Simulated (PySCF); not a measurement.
Gas-phase reaction: 2 Se(CH3)2 + C = 2 H2Se + C5H8 (cyclic)

Energies from PySCF, thermal terms from the rigid-rotor harmonic-oscillator model, ideal gas at 1 bar. † marks an energy on the PBE0/def2-TZVP geometry and frequencies. MP2 freezes the core. Open shells (unrestricted): C (multiplicity 3, electronic degeneracy 9); the rest are closed-shell singlets. Spin-orbit splitting is ignored; it lowers the true energy and changes the entropy of C. Se: all electrons, no relativistic terms. MP2 isn't extrapolated to the basis-set limit; its ΔH°(298 K) is -673.9 kJ in def2-SVP and -624.3 kJ in def2-TZVPP. The harmonic model lacks anharmonicity and excited electronic states, which grow with temperature; levels with a mode under 35 cm⁻¹ are left out. Internal rotation in Se(CH3)2 is treated as a harmonic vibration of one conformer, which makes the entropy rough.

ΔH° and ΔS° at 298 K: HF/def2-TZVP† -456 kJ, -30 J/K; M06-2X/def2-TZVP† -612 kJ, -30 J/K; MP2/def2-SVP† -674 kJ, -30 J/K; MP2/def2-TZVPP† -624 kJ, -30 J/K.

With the heat capacities included, give log10 K (1 bar) at 500, 600, 800, 1600, 2500 K from HF/def2-TZVP†, M06-2X/def2-TZVP†, MP2/def2-SVP†, MP2/def2-TZVPP†.


```csv
T (K),HF/def2-TZVP†,M06-2X/def2-TZVP†,MP2/def2-SVP†,MP2/def2-TZVPP†
500,45.9,62.3,68.7,63.5
600,37.9,51.5,56.9,52.6
800,27.8,38.0,42.1,38.8
1600,12.6,17.7,19.7,18.1
2500,7.0,10.3,11.6,10.5
```
